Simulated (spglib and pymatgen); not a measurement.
Space group C2/m (No. 12); a = 17.779 Å, b = 17.980 Å, c = 6.231 Å, α = γ = 90.00°, β = 96.08°

```csv
atom,site,symmetry,x,y,z
W,8j,1,0.3334,0.1064,0.4332
W,4g,2,0.0000,0.1064,0.0000
Cl,8j,1,0.4122,0.0942,0.1724
Cl,8j,1,0.0923,0.3087,0.3775
Cl,4i,m,0.0753,0.0000,0.8652
Cl,8j,1,0.4231,0.3090,0.1349
Cl,8j,1,0.0755,0.0939,0.3144
Cl,4i,m,0.2602,0.0000,0.2469
Cl,8j,1,0.2588,0.1913,0.2446
Cl,8j,1,0.2457,0.4061,0.3066
Cl,4i,m,0.0934,0.5000,0.3810
```

Problem. Describe the stacking of atomic layers parallel to (010) and the surface mesh of an ideal cut.

Solution. Surface mesh 6.231 Å × 17.779 Å, angle 96.1°, area 110.16 Å². The stacking repeats (up to a lateral shift) every 8.990 Å. Layers (atoms within 0.1 Å grouped), per mesh:

```tsv
layer	height (Å)	atoms	gap to next (Å)
1	0.00	Cl6	1.52
2	1.53	W3	0.22
3	1.75	Cl6	1.69
4	3.44	Cl6	1.69
5	5.13	Cl6	0.22
6	5.35	W3	1.52
7	6.88	Cl6	2.11
```

Coordinates from mp-27160 of the Materials Project (computed, not measured). (spglib and pymatgen; tolerance 0.01 Å.)
